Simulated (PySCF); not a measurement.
Gas-phase reaction: 2 (CH₃)₂Si + SiH₄ → 2 CH₃SiH + (CH₃)₂SiH₂

Method: PySCF energies (xtb for GFN2) plus ideal-gas RRHO corrections (1 bar). † marks an energy on the PBE0/def2-TZVP geometry and frequencies; other levels use their own. MP2 and CCSD(T) freeze the core. All species are closed-shell singlets. No R ln 2 is added for the mirror-image form of (CH₃)₂Si. (CH₃)₂Si, CH₃SiH: computed as isolated molecules; such fragments, hydroxides, amides, oligomers or adducts are transient or little studied in the gas. MP2 isn't extrapolated to the basis-set limit; its ΔH°(298 K) is 8.3 kJ in def2-SVP and 10.9 kJ in def2-TZVPP. CCSD(T) isn't extrapolated to the basis-set limit; its ΔH°(298 K) is 6.3 kJ in def2-SVP and 7.6 kJ in def2-TZVPP. The harmonic model lacks anharmonicity and excited electronic states, which grow with temperature; levels with a mode under 35 cm⁻¹ are left out. Internal rotation in (CH₃)₂Si, CH₃SiH, (CH₃)₂SiH₂ is treated as a harmonic vibration of one conformer, which makes the entropy rough.

ΔH° and ΔS° at 298 K: CCSD(T)/def2-SVP† 6 kJ, 21 J/K; CCSD(T)/def2-TZVPP† 8 kJ, 21 J/K; GFN2-xTB 37 kJ, 2 J/K; HF/def2-TZVP† -2 kJ, 21 J/K; MP2/def2-SVP† 8 kJ, 21 J/K.

Q: With the heat capacities included, give log10 K (1 bar) at 600, 1000, 1600, 1800, 2000 K from CCSD(T)/def2-SVP†, CCSD(T)/def2-TZVPP†, GFN2-xTB, HF/def2-TZVP†, MP2/def2-SVP†.

A: 
```csv
T (K),CCSD(T)/def2-SVP†,CCSD(T)/def2-TZVPP†,GFN2-xTB,HF/def2-TZVP†,MP2/def2-SVP†
600,0.5,0.4,-3.1,1.2,0.3
1000,0.7,0.7,-1.8,1.1,0.6
1600,0.8,0.8,-1.1,1.1,0.8
1800,0.9,0.8,-0.9,1.1,0.8
2000,0.9,0.8,-0.8,1.1,0.8
```
